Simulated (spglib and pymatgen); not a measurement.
Li₂Nd₂Ge₃: one structure

```yaml
crystal:
  lattice:
    - [2.21970, -9.34785, 0.00000]
    - [2.21970, 9.34785, 0.00000]
    - [0.00000, 0.00000, 6.92547]
  atoms:
    - { symbol: Li, position: [0.80915, 0.19085, 0.43847] }
    - { symbol: Li, position: [0.19085, 0.80915, 0.56153] }
    - { symbol: Li, position: [0.19085, 0.80915, 0.93847] }
    - { symbol: Li, position: [0.80915, 0.19085, 0.06153] }
    - { symbol: Nd, position: [0.55262, 0.44738, 0.75000] }
    - { symbol: Nd, position: [0.44738, 0.55262, 0.25000] }
    - { symbol: Nd, position: [0.34196, 0.65804, 0.75000] }
    - { symbol: Nd, position: [0.65804, 0.34196, 0.25000] }
    - { symbol: Ge, position: [0.93843, 0.06157, 0.93206] }
    - { symbol: Ge, position: [0.06157, 0.93843, 0.06794] }
    - { symbol: Ge, position: [0.06157, 0.93843, 0.43206] }
    - { symbol: Ge, position: [0.93843, 0.06157, 0.56794] }
    - { symbol: Ge, position: [0.72011, 0.27989, 0.75000] }
    - { symbol: Ge, position: [0.27989, 0.72011, 0.25000] }
```

Task: Write the same structure as an XYZ file.

Result: 
```xyz
14
Lattice="2.2197 -9.3479 0.0000 2.2197 9.3479 0.0000 0.0000 0.0000 6.9255" Properties=species:S:1:pos:R:3 pbc="T T T"
Li     2.2197    -5.7798     3.0366
Li     2.2197     5.7798     3.8889
Li     2.2197     5.7798     6.4993
Li     2.2197    -5.7798     0.4261
Nd     2.2197    -0.9838     5.1941
Nd     2.2197     0.9838     1.7314
Nd     2.2197     2.9547     5.1941
Nd     2.2197    -2.9547     1.7314
Ge     2.2197    -8.1968     6.4550
Ge     2.2197     8.1968     0.4705
Ge     2.2197     8.1968     2.9922
Ge     2.2197    -8.1968     3.9333
Ge     2.2197    -4.1151     5.1941
Ge     2.2197     4.1151     1.7314
```

Coordinates from mp-1104331 of the Materials Project (computed, not measured). By spglib and pymatgen, symprec 0.01 Å.
